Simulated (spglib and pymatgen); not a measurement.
Simulated powder pattern, Co Kα, λ = 1.79026 Å (kinematic, ideal powder, no thermal factors, no anomalous dispersion; the 14 strongest lines at most, above 1 %, up to 2θ = 90°):

```json
[
 {"2θ (°)": "28.50", "I/Imax (%)": "23"},
 {"2θ (°)": "37.06", "I/Imax (%)": "40"},
 {"2θ (°)": "40.75", "I/Imax (%)": "42"},
 {"2θ (°)": "44.18", "I/Imax (%)": "22"},
 {"2θ (°)": "47.41", "I/Imax (%)": "26"},
 {"2θ (°)": "50.48", "I/Imax (%)": "100"},
 {"2θ (°)": "53.42", "I/Imax (%)": "6.0"},
 {"2θ (°)": "66.80", "I/Imax (%)": "19"},
 {"2θ (°)": "69.29", "I/Imax (%)": "7.3"},
 {"2θ (°)": "71.75", "I/Imax (%)": "12"},
 {"2θ (°)": "74.17", "I/Imax (%)": "8.7"},
 {"2θ (°)": "76.56", "I/Imax (%)": "15"},
 {"2θ (°)": "83.62", "I/Imax (%)": "18"},
 {"2θ (°)": "88.26", "I/Imax (%)": "4.9"}
]
```

Task: Which structure gives this pattern?
A) TmGa2Ni3, P6/mmm (No. 191), a = b = 8.8833 Å, c = 3.8858 Å, α = β = 90.00°, γ = 120.00°
B) Dy3(GaNi3)2, Im-3m (No. 229), a = b = c = 8.9066 Å, α = β = γ = 90.00°
C) Lu4Ga12Ni, Im-3m (No. 229), a = b = c = 8.3931 Å, α = β = γ = 90.00°
D) Tb6GaNi2, Immm (No. 71), a = 9.3155 Å, b = 9.5709 Å, c = 10.0040 Å, α = β = γ = 90.00°

Result: B, Dy3(GaNi3)2, Im-3m (No. 229), a = b = c = 8.9066 Å, α = β = γ = 90.00°

Other candidates: TmGa2Ni3, DFT-relaxed, Materials Project mp-1106118; Tb6GaNi2, DFT-relaxed, Materials Project mp-1188114; Lu4Ga12Ni, DFT-relaxed, Materials Project mp-1106196.

Structure: Materials Project mp-1191661, relaxed with DFT. Analysis: spglib and pymatgen, 0.01 Å.
